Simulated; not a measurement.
# 1T-MnBrI bilayer (AA) in a perpendicular field, part 2 of 4

What dipole does a perpendicular field induce in the 1T-MnBrI bilayer (AA), and does the gap follow? A positive field points along +c.

Plane-wave DFT, PBE-D3(BJ), built-in PAW.

So far. Step 2 (Relaxation): The lattice constant a goes from 3.666 to 3.959 Å.

### Step 3. Atoms held, field 0

A sawtooth potential applies the field, turning back in the middle of the vacuum. With the dipole correction the typed value is the field outside the slab. The induced dipole is small, so the SCF threshold is tight.

The cell differs from the one that the last finished run ended in (c 50.009 → 27.634 Å).

input.yaml

```yaml
crystal:
  lattice:
    - [3.9591914138, 0.0, 0.0]
    - [-1.9795957069, 3.4287603428, 0.0]
    - [0.0, 0.0, 27.6341684436]
  atoms:
    - { symbol: I, position: [0.6666666667, 0.3333333333, 0.3256837642], spin: 0.12 }
    - { symbol: Mn, position: [0.0, 0.0, 0.3881899706], spin: 4.38 }
    - { symbol: Br, position: [0.3333333333, 0.6666666667, 0.4403683878], spin: 0.1 }
    - { symbol: I, position: [0.6666666667, 0.3333333333, 0.5594760059], spin: -0.12 }
    - { symbol: Mn, position: [0.0, 0.0, 0.6218210251], spin: -4.39 }
    - { symbol: Br, position: [0.3333333333, 0.6666666667, 0.6743162358], spin: -0.1 }
magnetization:
  spin_polarized: true
kpoints:
  mp_grid: { grid: [18, 18, 1] }
  band_path:
    path: [[0, 0, 0], [0.5, 0, 0], [0.33333333, 0.33333333, 0], [0, 0, 0]]
    npoints: 16
hamiltonian:
  xc: pbe
  dispersion: d3bj
scf:
  occupations: { method: fermi_dirac, width: 0.05 }
  convergence: { dr2_threshold: 1.0e-10 }
efield:
  axis: 3
  dipole_correction: true
  ramp_position: 0.97
  ramp_width: 0.06
  amplitude: 0
output:
  dos: { projected: true, e_range: [-6, 5] }
  bader: true
  write_potential: true
  write_density: true
  volumetric_format: npy
  elf: true
```

Launch:

```console
dft run input.yaml --threads 4 --pin off --max-ram 12288MiB --backend cpu --events-out ev --progress --plain --runs-dir out
```

Numbers of over 12 decimals in the logs are rounded to 6 here.

Output:

```text
[...]
Crystal: 6 atoms, lattice volume = 375.137 Å³
Basis set: ecut = 420 eV, 7377 PW (Γ)
Bands: 53, of which v1, the nominal top of the filled ones, is band 39 counted from 1 (38 counted from 0)
Symmetry: 6 space group operations
k-points: 37 of 324 (time reversal used)
[...]
Starting moments: Σ|m| = 9.21 μB on 6 of 6 sites
[...]
SCF iter   1: F=—  HF=-28393.453044 eV  |F-HF|=—  |Δ(HF+E_count)|=         —  Δρ=1.63e-2 (↑1.63e-2 ↓1.63e-2)  dr2=9.78e-1  dr2_m=6.13e-1  M=-0.000 μB ∫|m|=9.968 μB  β_m=0.30  ethr=1.23e-3  p=-0.000 e·Å  D=-1.70e-6 V/Å  ΔV_dip=0.00 eV  dr2_dipole=1.14e-3  V_vac-E_F(+/−)=4.96/4.96 eV  ⟨swp⟩=4.0  Hψ=26309  notcnv=0  defer=3
[...]
efield: sawtooth ramp at fractional position 0.9700 (set: `efield.ramp_position`, or a place that a band, a saddle search or an elastic batch's reference lends), width 0.0600; the density the first Hamiltonian is built on has a dipole p = -0.000 e·Å; the dipole correction subtracts the counter field D = -1.70e-6 V/Å, which shifts the + side's vacuum level by +0.00 eV against the − side's; the planar-averaged density in the ramp window peaks in size at 4.4e-6 e/Å³
[...]
SCF iter   2: F=—  HF=-28394.169093 eV  |F-HF|=—  |Δ(HF+E_count)|=   7.16e-1  Δρ=9.60e-3 (↑9.60e-3 ↓9.55e-3)  dr2=2.79e-1  dr2_m=2.37e-1  M=-0.000 μB ∫|m|=9.969 μB  β_m=0.48  ethr=1.23e-3  p=-0.008 e·Å  D=-3.79e-3 V/Å  ΔV_dip=0.10 eV  dr2_dipole=4.13e-5  V_vac-E_F(+/−)=4.86/4.75 eV  ⟨swp⟩=3.9  Hψ=6622  notcnv=0  defer=62
density mixer auto → msr1: gapped (density of states about μ 0.23 of a free-electron gas's, 72 screened modes)
SCF iter   3: F=—  HF=-28394.952865 eV  |F-HF|=—  |Δ(HF+E_count)|=   7.84e-1  Δρ=3.31e-3 (↑3.31e-3 ↓3.31e-3)  dr2=5.66e-2  dr2_m=2.10e-2  M=-0.000 μB ∫|m|=9.970 μB  β_m=0.54  ethr=3.58e-4  p=-0.009 e·Å  D=-4.33e-3 V/Å  ΔV_dip=0.12 eV  dr2_dipole=1.20e-3  V_vac-E_F(+/−)=4.98/4.86 eV  ⟨swp⟩=2.7  Hψ=6424  notcnv=0  defer=493
[...]
SCF iter  13: F=-28395.055858 eV  HF=-28395.055858 eV  |F-HF|=7.28e-12  |Δ(HF+E_count)|=  8.00e-11  Δρ=1.99e-8 (↑1.80e-8 ↓1.99e-8)  dr2=7.19e-12  dr2_m=1.72e-13  M=-0.000 μB ∫|m|=9.970 μB  ethr=1.00e-12  p=-0.030 e·Å  D=-1.46e-2 V/Å  ΔV_dip=0.40 eV  dr2_dipole=4.55e-15  V_vac-E_F(+/−)=5.10/4.70 eV  ⟨swp⟩=14.7  Hψ=18704  notcnv=0
SCF 1 converged in 13 iterations: F = -28395.055858 eV  dr2 = 7.19e-12
[...]
NSCF: frozen V_eff on 49 k-points
efield: sawtooth ramp at fractional position 0.9700 (kept from the solve that this one continues, or follows in the run), width 0.0600; the density the first Hamiltonian is built on has a dipole p = -0.030 e·Å; the dipole correction subtracts the counter field D = -1.46e-2 V/Å, which shifts the + side's vacuum level by +0.40 eV against the − side's; the planar-averaged density in the ramp window peaks in size at 4.4e-6 e/Å³
SCF converged after 13 iterations
Magnetization: -0.0000 μB (39.0000 up, 39.0000 down)
Absolute magnetization: 9.9697 μB (∫|ρ↑−ρ↓|, with the PAW one-centre terms)
[...]
Per-site moments (μB) at R_I (Å): [(0.118472, 1.181843), (4.383895, 1.114831), (0.099478, 1.114831), (-0.115991, 1.180737), (-4.387989, 1.116762), (-0.101252, 1.116762)]
Free energy (F): -28395.055858 eV
[...]
Internal energy: -28395.055851 eV  (E = F + TS)
E sigma→0 (E₀):  -28395.055855 eV
Entropy (-TS):   -0.000007 eV (-0.001 meV/atom)
Fermi energy:    0.681994 eV
Dipole field:    D = -0.014581 V/Å  (p = -0.030229 e·Å, saw-weighted, corrected)
Work function:   Φ+ = 5.1021 eV   Φ− = 4.6992 eV
Levels:          The Fermi level and band energies are counted from a zero that moves with the ramp; work functions are not
[...]
--- Band table (eV; the first three rows and the last of 74) ---
  k-point 0 ↑: bands = [... 35 lower, -0.6838, -0.6838, 0.0766, 0.0766, 1.6562, 1.6562, 1.8109, 2.7176, ... 10 higher]
  k-point 1 ↑: bands = [... 35 lower, -0.8339, -0.7220, -0.0523, 0.0545, 1.6604, 1.6872, 1.8427, 2.6433, ... 10 higher]
  k-point 2 ↑: bands = [... 35 lower, -1.1979, -0.8257, -0.3568, -0.0030, 1.6450, 1.7679, 1.9264, 2.5052, ... 10 higher]
  k-point 36 ↓: bands = [... 35 lower, -1.9205, -1.8224, -0.6846, -0.2980, 1.6983, 1.8053, 1.9197, 2.2285, ... 10 higher]
--- Bader charges: 6 sites ---
  site symbol  charge [e]  shift [e]    m [muB]
     0      I     -0.5189     0.0004     0.2470
     1     Mn      1.1370     0.0010     4.5395
     2     Br     -0.6243     0.0006     0.1973
     3      I     -0.5116     0.0004    -0.2359
     4     Mn      1.1382     0.0010    -4.5415
     5     Br     -0.6204     0.0006    -0.2064
  estimated error of the sums over rays = 4.3e-4 e
```

Run time: 52 s. Hardware: 4 threads of Intel Xeon Platinum 8559C (Emerald Rapids), shared host; peak memory 1.9 GiB; 3.4 min of CPU time.

The column dr2 measures how far the density is from self-consistency, as an energy; F and HF (Harris–Foulkes) agree once it is small.

Numbers from this step:

```
dipole along the normal           : -0.03023 e·Å
gap along the path                : 0.8928 eV
step between the vacuum levels    : 0.4029 eV
ionisation energy, upper face     : 5.529 eV
electron affinity, upper face     : 4.636 eV
ionisation energy, lower face     : 5.126 eV
gap, the smaller of path and mesh : 0.8927 eV
```

Running mean over a fixed 2.7 Å (it still follows the layers) of the planar mean; the ramp of the sawtooth is left out. The electron's electrostatic potential energy less the Fermi level by z:

z (Å), electron's electrostatic potential energy less the Fermi level (eV) and a bar from the least value:
```
      3.5       4.70 #############################
      4.0       4.70 #############################
      4.5       4.70 #############################
      5.0       4.70 #############################
      5.5       4.69 #############################
      6.0       4.64 #############################
      6.5       4.45 ############################
      7.0       3.67 ##########################
      7.5       2.41 #######################
      8.0       1.12 ###################
      8.5      -0.31 ###############
      9.0      -1.78 ############
      9.5      -3.45 #######
     10.0      -4.20 #####
     10.5      -4.86 ###
     11.0      -5.87 #
     11.5      -6.08 
     12.0      -4.60 ####
     12.5      -2.62 #########
     13.0      -1.08 #############
     13.5       0.40 #################
     14.0       1.34 ####################
     14.5       0.94 ###################
     15.0      -0.30 ################
     15.5      -1.77 ############
     16.0      -3.38 #######
     16.5      -4.05 #####
     17.0      -4.73 ####
     17.5      -5.70 #
     18.0      -5.78 #
     18.5      -4.18 #####
     19.0      -2.16 ###########
     19.5      -0.41 ###############
     20.0       1.94 ######################
     20.5       4.07 ###########################
     21.0       4.90 #############################
     21.5       5.06 ##############################
     22.0       5.09 ##############################
     22.5       5.10 ##############################
     23.0       5.10 ##############################
     23.5       5.10 ##############################
     24.0       5.10 ##############################
```

The density of states has structure finer than the step of the table below, so its rows give means over 0.25 eV, whole bins alone (the curve runs from -6 to 2.46 eV). Peaks (eV: height): total -4.510: 14.4, -4.210: 15.3, -3.520: 16.0, -2.860: 16.5, -2.720: 15.0, 1.250: 16.6, 1.470: 19.5; up -4.510: 10.2, -4.430: 11.3, -3.270: 9.24, -3.130: 9.46, -3.050: 10.8, 1.470: 19.5, 1.770: 9.49; down -4.760: 10.4, -4.210: 10.6, -3.520: 11.8, -2.830: 9.02, -0.950: 8.62, 1.200: 10.1, 1.250: 13.9.

The density of states by energy, zero at the Fermi level of the run, which the smearing sets inside the gap; means over each step; values in states/eV a cell:

| energy (eV) | total | up | down |
| --- | --- | --- | --- |
| -5.75 | 1.14 | 0.955 | 0.188 |
| -5.50 | 2.95 | 1.76 | 1.18 |
| -5.25 | 4.65 | 1.60 | 3.05 |
| -5.00 | 6.07 | 3.85 | 2.22 |
| -4.75 | 7.34 | 2.15 | 5.18 |
| -4.50 | 10.3 | 6.70 | 3.56 |
| -4.25 | 8.58 | 4.16 | 4.42 |
| -4.00 | 6.67 | 2.20 | 4.47 |
| -3.75 | 5.71 | 2.55 | 3.16 |
| -3.50 | 10.6 | 4.77 | 5.80 |
| -3.25 | 10.8 | 6.49 | 4.31 |
| -3.00 | 11.0 | 6.27 | 4.70 |
| -2.75 | 12.4 | 5.22 | 7.20 |
| -2.50 | 9.34 | 4.86 | 4.47 |
| -2.25 | 6.44 | 3.05 | 3.39 |
| -2.00 | 3.75 | 1.62 | 2.13 |
| -1.75 | 1.03 | 0.561 | 0.465 |
| -1.50 | 2.71 | 2.59 | 0.112 |
| -1.25 | 4.87 | 2.46 | 2.41 |
| -1.00 | 5.66 | 2.53 | 3.13 |
| -0.75 | 2.64 | 0.786 | 1.85 |
| -0.50 | 0.530 | 0.0338 | 0.496 |
| -0.25 | 0 | 0 | 0 |
| 0.00 | 0 | 0 | 0 |
| 0.25 | 0 | 0 | 0 |
| 0.50 | 0.916 | 0 | 0.916 |
| 0.75 | 4.11 | 1.27 | 2.84 |
| 1.00 | 5.23 | 2.61 | 2.62 |
| 1.25 | 7.99 | 3.73 | 4.26 |
| 1.50 | 7.50 | 5.32 | 2.19 |
| 1.75 | 7.81 | 3.43 | 4.38 |
| 2.00 | 6.06 | 4.88 | 1.18 |
| 2.25 | 0.0927 | 0.0927 | 0 |

Projected DOS per atom over height of the atomic layer and energy from the Fermi level. Layers: I Mn Br I Mn Br from below.

Ten even steps from '0' (0.0 states/eV) to '9' (4.9 states/eV), each cell a mean:
```
000010
040070
030070
090050
040010
000000
000000
000000
100211
221110
100000
100201
211432
542361
261244
334223
112122
133134
213214
214112
112001
000000
```
Columns: height of the atomic layer (Å) from 9 to 18.6 (not evenly spaced); rows upwards: energy from the Fermi level (eV) from -5.96 to 2.41.

Projected DOS per atom, spin up over height of the atomic layer and energy from the Fermi level. Layers: I Mn Br I Mn Br from below.

Values in states/eV, 22 rows by 6 columns, each cell a mean:
```
0.01 0.03 0.01 0.06 0.52 0.05
0.00 0.01 0.00 0.43 3.59 0.33
0.00 0.00 0.00 0.07 3.78 0.05
0.00 0.00 0.00 0.05 2.63 0.04
0.00 0.00 0.00 0.01 0.96 0.02
0.00 0.00 0.00 0.00 0.00 0.00
0.00 0.00 0.00 0.00 0.00 0.00
0.01 0.01 0.00 0.00 0.00 0.00
0.69 0.35 0.18 0.00 0.00 0.00
1.16 1.10 0.61 0.04 0.01 0.01
0.33 0.42 0.24 0.35 0.05 0.05
0.15 0.11 0.21 0.72 0.09 0.16
0.44 0.65 0.55 1.48 0.20 0.36
0.64 1.94 0.61 1.18 0.18 0.38
0.51 3.23 0.33 0.81 0.30 1.83
0.81 1.52 0.42 0.47 0.13 1.21
0.52 0.73 0.19 0.17 0.07 0.70
0.73 1.67 1.10 0.62 0.08 0.80
0.19 0.63 0.67 0.57 0.26 1.00
0.66 0.50 1.16 0.38 0.20 0.51
0.38 0.45 0.83 0.04 0.01 0.02
0.16 0.21 0.33 0.00 0.00 0.00
```
Columns: height of the atomic layer (Å) from 9 to 18.6 (not evenly spaced); rows upwards: energy from the Fermi level (eV) from -5.96 to 2.41.

Projected DOS per atom, spin down over height of the atomic layer and energy from the Fermi level. Layers: I Mn Br I Mn Br from below.

Ten even steps from '_' (0.0 states/eV) to '@' (4.9 states/eV), each cell a mean:
```
____________
__==________
__--________
__@@________
__==________
____________
____________
____________
______::....
______....__
____________
__________..
..____..::..
--__....**__
..____..==__
..__==....__
____....::..
____..__--::
..__::....::
____..____..
__________..
____________
```
Columns: height of the atomic layer (Å) from 9 to 18.6 (not evenly spaced); rows upwards: energy from the Fermi level (eV) from -5.96 to 2.41.

Deep bands are left out, so band numbers here count from the lowest band kept and differ from the log's. The electronic bands at the labelled points (eV, zero at the Fermi level of the run, which the smearing sets inside the gap; # counts the bands kept):

| point | up #16 | up #17 | up #18 | up #19 | down #16 | down #17 | down #18 | down #19 |
| --- | --- | --- | --- | --- | --- | --- | --- | --- |
| Γ | -0.61 | -0.61 | 0.97 | 0.97 | -0.43 | -0.43 | 0.77 | 0.77 |
| halfway | -1.46 | -0.85 | 0.84 | 1.32 | -1.28 | -0.66 | 0.64 | 1.12 |
| M | -1.14 | -0.92 | 0.66 | 1.41 | -0.94 | -0.73 | 0.47 | 1.21 |
| halfway | -1.38 | -1.11 | 0.98 | 1.38 | -1.17 | -0.93 | 0.78 | 1.18 |
| K | -1.59 | -1.14 | 1.22 | 1.32 | -1.37 | -0.98 | 1.02 | 1.12 |
| halfway | -1.39 | -1.15 | 1.06 | 1.18 | -1.14 | -1.00 | 0.85 | 0.99 |
| Γ | -0.61 | -0.61 | 0.97 | 0.97 | -0.43 | -0.43 | 0.77 | 0.77 |

Spin density in the ca plane at fractional y = 0.000, with atoms of Mn within 0.2 Å of it.

Ten even steps from '0' (-7.6 e/Å³) to '9' (7.4 e/Å³), each cell a mean:
```
55555555555555555556875555555555555543134555
55555555555555555555555555555555555544444555
55555555555555555555555555555555555555555555
55555555555555555555555555555555555555555555
55555555555555555555555555555555555555555555
55555555555555555555555555555555555555555555
55555555555555555555555555555555555555555555
55555555555555555555555555555555555554445555
55555555555555555555665555555555555544344555
55555555555555555557985555555555555442024555
```
Columns run along c (16.0 Å, from fractional 0.12 to 0.70 of the cell), rows up along a (4.0 Å). Atoms in or near the plane, at fractional coordinates: Mn at (0.39, 0.00), Mn at (0.62, 0.00).

Electrostatic potential energy in the ca plane at fractional y = 0.000, with atoms of Mn within 0.2 Å of it. With pseudopotentials it is smooth inside the atoms' cores, unlike the true potential.

Ten even steps from '0' (-45 eV) to '9' (6 eV), each cell a mean:
```
99999999999999999840003799999999999840004899
99999999999999999874237899999999999874247899
99999999999999999988788999999999999988788999
99999999999999888899999999999999888999999999
99999999999999877899999888999999878899999889
99999999999999888899999989999999888899999989
99999999999999988998889999999999988998889999
99999999999999999987568899999999999886568999
99999999999999999861015899999999999851015899
99999999999999999830002799999999999730003799
```
Columns run along c (16.0 Å, from fractional 0.12 to 0.70 of the cell; values clipped at the 3rd and 97th percentile), rows up along a (4.0 Å). Atoms in or near the plane, at fractional coordinates: Mn at (0.39, 0.00), Mn at (0.62, 0.00).

Valence density in the ca plane at fractional y = 0.000, with atoms of Mn within 0.2 Å of it. It is the smooth field of the valence electrons, not physical close to the nuclei.

Ten steps, logarithmic in the rise over the least value, from '0' (0 e/Å³) to '9' (22 e/Å³), each cell a mean:
```
00000000000000000000002699620000000000013698
00000000000000000000011355310000000000011354
00000000000000000001111111111100000001111111
00000000000000000011111100111110000011111100
00000000000000000112221100112110000112211000
00000000000000000012211100111110000112211000
00000000000000000011111111111100000011111111
00000000000000000000111122111000000000111222
00000000000000000000002577510000000000012577
00000000000000000000002799720000000000013799
```
Columns run along c (16.0 Å, from fractional 0.07 to 0.65 of the cell), rows up along a (4.0 Å). Atoms in or near the plane, at fractional coordinates: Mn at (0.39, 0.00), Mn at (0.62, 0.00).

The gap is 0.89 eV, with the valence edge 5.53 eV and the conduction edge 4.64 eV under the upper vacuum level. Spin-orbit coupling, left out in this run, matters for the bands of elements this heavy.

### Step 4. Single point, field 0.03 V/Å

Edit input.yaml of step 3 so:

```diff
@@ -30,6 +30,4 @@
   ramp_width: 0.06
-  amplitude: 0
+  amplitude: 0.03
 output:
-  dos: { projected: true, e_range: [-6, 5] }
-  bader: true
   write_potential: true
@@ -37,2 +35 @@
   volumetric_format: npy
-  elf: true
```

Output:

```text
[...]
Crystal: 6 atoms, lattice volume = 375.137 Å³
Basis set: ecut = 420 eV, 7377 PW (Γ)
Bands: 53, of which v1, the nominal top of the filled ones, is band 39 counted from 1 (38 counted from 0)
Symmetry: 6 space group operations
k-points: 37 of 324 (time reversal used)
[...]
Starting moments: Σ|m| = 9.21 μB on 6 of 6 sites
[...]
k-point 1 ↑: bands = [... 35 lower, -0.8185, -0.7067, -0.0796, 0.0270, 1.6793, 1.7062, 1.8617, 2.6617, ... 10 higher]
  k-point 2 ↑: bands = [... 35 lower, -1.1830, -0.8106, -0.3834, -0.0303, 1.6640, 1.7869, 1.9454, 2.5238, ... 10 higher]
  k-point 36 ↓: bands = [... 35 lower, -1.9032, -1.8035, -0.6661, -0.2803, 1.6740, 1.7805, 1.8952, 2.2033, ... 10 higher]
[key lines of the parts left out:]
SCF converged after 15 iterations
Magnetization: -0.0000 μB (39.0000 up, 39.0000 down)
Free energy (F): -28395.055289 eV
Fermi energy:    0.677929 eV
Dipole field:    D = -0.003717 V/Å  (p = -0.007705 e·Å, saw-weighted, corrected)
```

Elapsed: 43 s, on 4 threads; peak memory 1.9 GiB; 2.8 min of CPU time.

The dipole is -0.00770 e·Å, 0.0225 e·Å from its value without field, and the gap 0.852 eV.

### Step 5. Atoms held, field -0.03 V/Å

Edit input.yaml of step 4 so:

```diff
@@ -30,3 +30,3 @@
   ramp_width: 0.06
-  amplitude: 0.03
+  amplitude: -0.03
 output:
```

Output:

```text
[...]
Crystal: 6 atoms, lattice volume = 375.137 Å³
Basis set: ecut = 420 eV, 7377 PW (Γ)
Bands: 53, of which v1, the nominal top of the filled ones, is band 39 counted from 1 (38 counted from 0)
Symmetry: 6 space group operations
k-points: 37 of 324 (time reversal used)
[...]
Starting moments: Σ|m| = 9.21 μB on 6 of 6 sites
[...]
k-point 1 ↑: bands = [... 35 lower, -0.8493, -0.7375, -0.0250, 0.0819, 1.6413, 1.6681, 1.8235, 2.6248, ... 10 higher]
  k-point 2 ↑: bands = [... 35 lower, -1.2123, -0.8409, -0.3301, 0.0243, 1.6259, 1.7488, 1.9073, 2.4864, ... 10 higher]
  k-point 36 ↓: bands = [... 35 lower, -1.9375, -1.8413, -0.7032, -0.3159, 1.7226, 1.8301, 1.9441, 2.2536, ... 10 higher]
[key lines of the parts left out:]
SCF converged after 15 iterations
Magnetization: -0.0000 μB (39.0000 up, 39.0000 down)
Free energy (F): -28395.057103 eV
Fermi energy:    0.686179 eV
Dipole field:    D = -0.025441 V/Å  (p = -0.052742 e·Å, saw-weighted, corrected)
```

Elapsed: 45 s, on 4 threads; peak memory 1.9 GiB; 2.9 min of CPU time.

The dipole is -0.0527 e·Å, -0.0225 e·Å from its value without field, and the gap 0.933 eV.

### Step 6. Atoms held, field 0.15 V/Å

Edit input.yaml of step 5 so:

```diff
@@ -28,5 +28,5 @@
   dipole_correction: true
-  ramp_position: 0.97
-  ramp_width: 0.06
-  amplitude: -0.03
+  ramp_position: 0.9602
+  ramp_width: 0.0727
+  amplitude: 0.15
 output:
```

Output:

```text
[...]
Crystal: 6 atoms, lattice volume = 375.137 Å³
Basis set: ecut = 420 eV, 7377 PW (Γ)
Bands: 53, of which v1, the nominal top of the filled ones, is band 39 counted from 1 (38 counted from 0)
Symmetry: 6 space group operations
k-points: 37 of 324 (time reversal used)
[...]
Starting moments: Σ|m| = 9.21 μB on 6 of 6 sites
[...]
k-point 1 ↑: bands = [... 35 lower, -0.7479, -0.6359, -0.1780, -0.0718, 1.7645, 1.7913, 1.9470, 2.7422, ... 10 higher]
  k-point 2 ↑: bands = [... 35 lower, -1.1132, -0.7406, -0.4788, -0.1286, 1.7493, 1.8719, 2.0306, 2.6069, ... 10 higher]
  k-point 36 ↓: bands = [... 35 lower, -1.8228, -1.7184, -0.5824, -0.1999, 1.5873, 1.6920, 1.8081, 2.1134, ... 10 higher]
[key lines of the parts left out:]
SCF converged after 15 iterations
Magnetization: -0.0000 μB (39.0000 up, 39.0000 down)
Free energy (F): -28395.059775 eV
Fermi energy:    0.672123 eV
Dipole field:    D = 0.039801 V/Å  (p = 0.082513 e·Å, saw-weighted, corrected)
```

The job ended after 45 s (4 threads; peak memory 1.9 GiB).

The dipole is 0.0825 e·Å, 0.113 e·Å from its value without field, and the gap 0.691 eV.

[end of part 2 of 4]

[Logs are printed without paths, hosts, clocks, repeated set-up lines and the standing remarks that a program may print on its own settings, such as how far it seeks lower states.]

[Hosts, paths, dates, database ids (printed as entryN), source tags and the programs' standing remarks are cut or masked in the printed files.]

[Maps of the electrostatic potential energy from the program leave out the sawtooth potential of an applied field or a dipole correction, so their vacuum need not be flat; planar profiles and work functions include it.]

[The density of states shown here was stored with 400 of the rows of the run's finer table, so its peaks can read low, often by over a quarter, or be missed, and its means over a window can be off by a tenth or more.]
